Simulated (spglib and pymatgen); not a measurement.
## Li6Ni2N3: a form to analyse

The cell below is in an arbitrary setting: basis, origin, orientation and order of atoms are not standard.

```yaml
crystal:
  lattice:
    - [2.63410, -3.33488, 4.89292]
    - [-3.59019, 0.27544, 6.43808]
    - [2.44066, -6.28947, 2.98329]
  atoms:
    - { symbol: Li, position: [0.48262, 0.01037, 0.31856] }
    - { symbol: Li, position: [0.23784, 0.72098, 0.52917] }
    - { symbol: Li, position: [0.20288, 0.61427, 0.92246] }
    - { symbol: Li, position: [0.20288, 0.36265, 0.67084] }
    - { symbol: Li, position: [0.48262, 0.68681, 0.99500] }
    - { symbol: Li, position: [0.02434, 0.07773, 0.38592] }
    - { symbol: N, position: [0.83590, 0.35404, 0.66223] }
    - { symbol: N, position: [0.74454, 0.71763, 0.02582] }
    - { symbol: N, position: [0.83590, 0.98986, 0.29805] }
    - { symbol: Ni, position: [0.33624, 0.98875, 0.79694] }
    - { symbol: Ni, position: [0.33624, 0.35481, 0.16300] }
```

**Question.** Reduce this cell to its standard setting and name the space group.

**Answer.** Orthorhombic, point group mm2, Pearson symbol oS22; the primitive cell holds 11 atoms. Sites, in one of the equivalent choices of origin:

Space group Amm2 (No. 38); a = 3.5233 Å, b = 11.2362 Å, c = 6.4614 Å, α = β = γ = 90.00°

| atom | site | symmetry | x | y | z |
|---|---|---|---|---|---|
| Li | 4e | m.. | 0.5000 | 0.1618 | 0.4961 |
| Li | 4e | m.. | 0.5000 | 0.1258 | 0.1359 |
| Li | 2b | mm2 | 0.5000 | 0.5000 | 0.2252 |
| Li | 2a | mm2 | 0.0000 | 0.0000 | 0.3685 |
| Ni | 4d | m.. | 0.0000 | 0.3170 | 0.3193 |
| N | 2b | mm2 | 0.5000 | 0.5000 | 0.8651 |
| N | 4e | m.. | 0.5000 | 0.3179 | 0.3194 |

The structure is the DFT-relaxed one (GGA, GGA+U or r2SCAN) of Materials Project entry mp-1222476. By spglib and pymatgen, symprec 0.01 Å.
